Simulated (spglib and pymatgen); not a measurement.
```
CELL_PARAMETERS angstrom
      5.46020    -1.99886     0.00000
      5.46020     1.99886     0.00000
     -4.24172     0.00000     5.46091
ATOMIC_POSITIONS crystal
  Dy 0.42805 0.42805 0.70063
  Dy 0.57195 0.57195 0.29937
  Si 0.85697 0.85697 0.31413
  Si 0.14303 0.14303 0.68587
  Re 0.79255 0.79255 0.90557
  Re 0.20745 0.20745 0.09443
  C  0.00000 0.00000 0.00000
```

**Question.** Give it as an XYZ file.

**Answer.** 
```xyz
7
Lattice="5.4602 -1.9989 0.0000 5.4602 1.9989 0.0000 -4.2417 0.0000 5.4609" Properties=species:S:1:pos:R:3 pbc="T T T"
Dy     1.7026     0.0000     3.8261
Dy     4.9761     0.0000     1.6348
Si     8.0260     0.0000     1.7154
Si    -1.3473     0.0000     3.7455
Re     4.8138     0.0000     4.9452
Re     1.8649     0.0000     0.5157
C      0.0000     0.0000     0.0000
```

Structure: Materials Project mp-1025240, relaxed with DFT. (spglib and pymatgen; tolerance 0.01 Å.)
